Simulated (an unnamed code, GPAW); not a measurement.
# 1T-ZnBrI monolayer: simulated STM images, part 2 of 4

Aim: Tersoff-Hamann images of 1T-ZnBrI monolayer at several biases.

GPAW 26.7.0 and the unnamed code; unnamed-code plane waves; layer without images along its normal, relaxation of atoms and in-plane cell (the session's first sound run).

So far. Step 2 (Relaxing the atoms): The relaxation lowered the energy of the cell by 1.75 eV.

### 3. Plane waves, PBE

The work function is the vacuum plateau of the electrostatic potential less the Fermi level; a dipole layer lets the two faces have plateaus of their own.

This step: GPAW, PAW setups; slab in vacuum (GPAW 26.7.0).

The cell differs from the one that the last finished run ended in (c 28.718 → 21.097 Å).

Input file run.py:

```python
import json
import numpy as np
from ase import Atoms
from ase.dft.stm import STM
from gpaw import GPAW, PW

slab = Atoms(
    ['I', 'Zn', 'Br'],
    positions=[
        [1.98321, 1.14501, 9.00000],
        [-0.00000, 0.00000, 10.65881],
        [0.00000, 2.29001, 12.09700]],
    cell=[[3.96642, -0.0, -0.0], [-1.98321, 3.43502, -0.0], [-0.0, -0.0, 21.097]],
    pbc=[True, True, False])

slab.calc = GPAW(mode=PW(400), xc='PBE', kpts={'size': (9, 9, 1), 'gamma': True},
                 occupations={'name': 'fermi-dirac', 'width': 0.05}, nbands='140%',
                 convergence={'density': 1e-05}, maxiter=200,
                 poissonsolver={'dipolelayer': 'xy'},
                 symmetry={'tolerance': 1e-3}, txt='slab.txt')
result = {}
energy = slab.get_potential_energy()
fermi = slab.calc.get_fermi_level()
v = slab.calc.get_electrostatic_potential().mean((0, 1)) - fermi
n = slab.calc.get_pseudo_density().mean((0, 1))
L = slab.cell[2, 2]
z = np.arange(len(v)) * L / len(v)
low, high = slab.positions[:, 2].min(), slab.positions[:, 2].max()
below, above = np.interp([low - 6.8, high + 6.8], z, v)
slopes = [np.interp(x, z, np.gradient(v, z)) for x in (low - 6.8, high + 6.8)]
eps = np.array([[slab.calc.get_eigenvalues(k, s) for k in range(len(slab.calc.get_ibz_k_points()))]
                for s in range(slab.calc.get_number_of_spins())]) - fermi
top, bottom = eps[eps < 0].max(), eps[eps > 0].min()
dipole = slab.get_dipole_moment()[2]
print(f'energy {energy:.4f} eV, Fermi level {fermi:.4f} eV, dipole {dipole:.5f} e A')
print(f'potential 6.8 A off the faces, from the Fermi level: lower {below:.4f} eV, upper {above:.4f} eV')
print(f'slope of the potential there: lower {slopes[0]:.5f}, upper {slopes[1]:.5f} eV/A')
print(f'nearest levels on the mesh: {top:.4f} and {bottom:.4f} eV')
print('magnetic moment', round(slab.get_magnetic_moment(), 3))
result.update(energy=energy, fermi=fermi, dipole=dipole, below=below, above=above, slopes=slopes, edges=[top, bottom],
              z=z.tolist(), v=v.tolist(), n=n.tolist(), positions=slab.positions.tolist(),
              forces=slab.get_forces(apply_constraint=False).tolist(), moments=slab.get_magnetic_moments().tolist())

# Images need the states of the whole zone, up to time reversal
slab.calc = slab.calc.fixed_density(symmetry={'point_group': False}, txt='states.txt',
                                    convergence={'bands': 'CBM+2.3'})
stm = STM(slab)
result['stm'] = []
for bias in [-1.5, 2.0]:
    height = high + 4.0
    current = stm.get_averaged_current(bias, height)
    x, y, h = stm.scan(bias, current)
    i, f = divmod(height / L * stm.ldos.shape[2], 1)
    I = abs((1 - f) * stm.ldos[:, :, int(i)] + f * stm.ldos[:, :, int(i) + 1])
    print(f'bias {bias} V: mean current at 4.0 A {current:.4e}, corrugation {np.ptp(h):.4f} A')
    result['stm'].append(dict(bias=bias, current=current, h=(h - high).tolist(), I=I.tolist()))
json.dump(result, open('result.json', 'w'))
```

Started as:

```console
> OMP_NUM_THREADS=1 OPENBLAS_NUM_THREADS=1 python run.py
```

What it wrote:

```text
energy -6.1399 eV, Fermi level -2.2481 eV, dipole -0.02842 e A
potential 6.8 A off the faces, from the Fermi level: lower 4.7604 eV, upper 5.1391 eV
slope of the potential there: lower -0.00002, upper 0.00003 eV/A
nearest levels on the mesh: -1.2018 and 1.0603 eV
magnetic moment 0.0
bias -1.5 V: mean current at 4.0 A 5.3051e-10, corrugation 16.3014 A
bias 2.0 V: mean current at 4.0 A 7.4097e-06, corrugation 0.0681 A
```

Numbers from this step:

```
dipole along the normal                    : -0.02842 e·Å
levels nearest the Fermi level on the mesh : -1.202, 1.060 eV from the Fermi level
upper work function                        : 5.139 eV
lower work function                        : 4.760 eV
corrugation 2                              : 0.06814 Å
upper ionisation energy                    : 6.341 eV
```

The electrostatic potential energy of an electron (without an applied field's), less the Fermi level, planar mean by z:

| z (Å) | electrostatic potential energy of an electron (without an applied field's), less the Fermi level, planar mean (eV) |
| --- | --- |
| 0.0 | 4.95 |
| 0.5 | 4.76 |
| 1.0 | 4.76 |
| 1.5 | 4.76 |
| 2.0 | 4.76 |
| 2.5 | 4.76 |
| 3.0 | 4.76 |
| 3.5 | 4.76 |
| 4.0 | 4.76 |
| 4.5 | 4.76 |
| 5.0 | 4.76 |
| 5.5 | 4.76 |
| 6.0 | 4.75 |
| 6.5 | 4.72 |
| 7.0 | 4.60 |
| 7.5 | 4.06 |
| 8.0 | 1.74 |
| 8.5 | -6.49 |
| 9.0 | -16.4 |
| 9.5 | -7.60 |
| 10.0 | -2.39 |
| 10.5 | -5.79 |
| 11.0 | -4.41 |
| 11.5 | -3.74 |
| 12.0 | -10.8 |
| 12.5 | -4.73 |
| 13.0 | 2.71 |
| 13.5 | 4.64 |
| 14.0 | 5.04 |
| 14.5 | 5.12 |
| 15.0 | 5.13 |
| 15.5 | 5.14 |
| 16.0 | 5.14 |
| 16.5 | 5.14 |
| 17.0 | 5.14 |
| 17.5 | 5.14 |
| 18.0 | 5.14 |
| 18.5 | 5.14 |
| 19.0 | 5.14 |
| 19.5 | 5.14 |
| 20.0 | 5.14 |
| 20.5 | 5.14 |

The pseudo valence density, planar mean by z:

| z (Å) | pseudo valence density, planar mean (e/Å³) |
| --- | --- |
| 5.5 | 9.3e-5 |
| 6.0 | 4.0e-4 |
| 6.5 | 0.00179 |
| 7.0 | 0.00802 |
| 7.5 | 0.0341 |
| 8.0 | 0.130 |
| 8.5 | 0.268 |
| 9.0 | 0.150 |
| 9.5 | 0.318 |
| 10.0 | 0.297 |
| 10.5 | 0.932 |
| 11.0 | 0.611 |
| 11.5 | 0.323 |
| 12.0 | 0.297 |
| 12.5 | 0.290 |
| 13.0 | 0.128 |
| 13.5 | 0.0290 |
| 14.0 | 0.00564 |
| 14.5 | 0.00122 |
| 15.0 | 2.6e-4 |
| 15.5 | 5.3e-5 |

Tip height over the top atom over a1 and a2. Sample bias 2 V, constant current at the mean current 4.0 Å over the top atom.

Values in Å, 12 rows by 16 columns, each cell a mean:
```
3.957 3.964 3.974 3.986 3.998 4.006 4.012 4.014 4.014 4.010 4.004 3.995 3.982 3.970 3.961 3.956
3.970 3.978 3.988 3.998 4.008 4.013 4.016 4.017 4.015 4.010 4.003 3.994 3.982 3.972 3.966 3.965
3.985 3.993 4.001 4.009 4.015 4.018 4.019 4.018 4.015 4.010 4.003 3.995 3.986 3.979 3.976 3.978
4.001 4.006 4.012 4.016 4.019 4.020 4.020 4.018 4.015 4.010 4.005 3.999 3.993 3.990 3.991 3.994
4.009 4.013 4.016 4.018 4.020 4.020 4.019 4.017 4.014 4.011 4.007 4.003 4.000 3.999 4.002 4.005
4.013 4.015 4.016 4.017 4.017 4.017 4.016 4.015 4.013 4.011 4.009 4.007 4.006 4.006 4.008 4.010
4.011 4.010 4.010 4.010 4.010 4.010 4.011 4.011 4.010 4.010 4.010 4.009 4.009 4.010 4.010 4.010
4.003 4.001 4.000 4.000 4.001 4.003 4.005 4.007 4.008 4.010 4.010 4.011 4.010 4.008 4.008 4.006
3.991 3.988 3.987 3.988 3.991 3.996 4.000 4.004 4.007 4.009 4.010 4.010 4.007 4.004 4.000 3.996
3.973 3.970 3.971 3.975 3.983 3.990 3.997 4.003 4.008 4.010 4.009 4.007 4.001 3.995 3.987 3.980
3.960 3.959 3.963 3.970 3.982 3.992 4.000 4.007 4.010 4.010 4.009 4.004 3.995 3.985 3.974 3.966
3.953 3.956 3.964 3.974 3.988 3.998 4.006 4.011 4.012 4.011 4.007 4.000 3.988 3.976 3.965 3.957
```
Columns: a1 from 0 to 0.95; rows upwards: a2 from 0 to 0.95.

Local density of states summed over the bias window over a1 and a2. Sample bias 2 V, constant height 4.0 Å over the top atom.

Values in units of 1e-6 arbitrary, 12 rows by 16 columns, each cell a mean:
```
6.8 6.9 7.0 7.2 7.4 7.5 7.6 7.7 7.7 7.6 7.5 7.3 7.1 7.0 6.8 6.8
6.9 7.1 7.2 7.4 7.5 7.6 7.7 7.7 7.7 7.6 7.5 7.3 7.1 7.0 6.9 6.9
7.2 7.3 7.4 7.6 7.7 7.7 7.8 7.7 7.7 7.6 7.5 7.3 7.2 7.1 7.0 7.1
7.4 7.5 7.6 7.7 7.7 7.8 7.8 7.7 7.7 7.6 7.5 7.4 7.3 7.2 7.3 7.3
7.6 7.6 7.7 7.7 7.8 7.8 7.7 7.7 7.7 7.6 7.5 7.5 7.4 7.4 7.4 7.5
7.6 7.7 7.7 7.7 7.7 7.7 7.7 7.7 7.6 7.6 7.6 7.5 7.5 7.5 7.6 7.6
7.6 7.6 7.6 7.6 7.6 7.6 7.6 7.6 7.6 7.6 7.6 7.6 7.6 7.6 7.6 7.6
7.5 7.4 7.4 7.4 7.4 7.5 7.5 7.5 7.6 7.6 7.6 7.6 7.6 7.6 7.5 7.5
7.3 7.2 7.2 7.2 7.3 7.3 7.4 7.5 7.5 7.6 7.6 7.6 7.5 7.5 7.4 7.3
7.0 7.0 7.0 7.0 7.1 7.2 7.4 7.5 7.5 7.6 7.6 7.5 7.4 7.3 7.2 7.1
6.8 6.8 6.9 7.0 7.1 7.3 7.4 7.5 7.6 7.6 7.6 7.5 7.3 7.2 7.0 6.9
6.7 6.8 6.9 7.0 7.2 7.4 7.5 7.6 7.6 7.6 7.5 7.4 7.2 7.0 6.9 6.8
```
Columns: a1 from 0 to 0.95; rows upwards: a2 from 0 to 0.95.

The layer is gapped, so the Fermi level lies somewhere inside the gap, set by smearing and numerics, and these work functions are no property of the material; the band edges below the vacuum level are. The potential is flat to 3.1e-5 eV/Å where it is read, so the vacuum is wide enough. The geometry is the other program's minimum; here the largest force on a free atom is 0.0042 eV/Å. At -1.5 V the search found no usable constant-current contour near the set height, so the printed corrugation is no image; it is left out.

(Part 2 of 4 ends here.)

[Logs are printed without paths, hosts, clocks, repeated set-up lines and the standing remarks that a program may print on its own settings, such as how far it seeks lower states.]

[Hosts, paths, dates, database ids (printed as entryN), source tags and the programs' standing remarks are cut or masked in the printed files.]
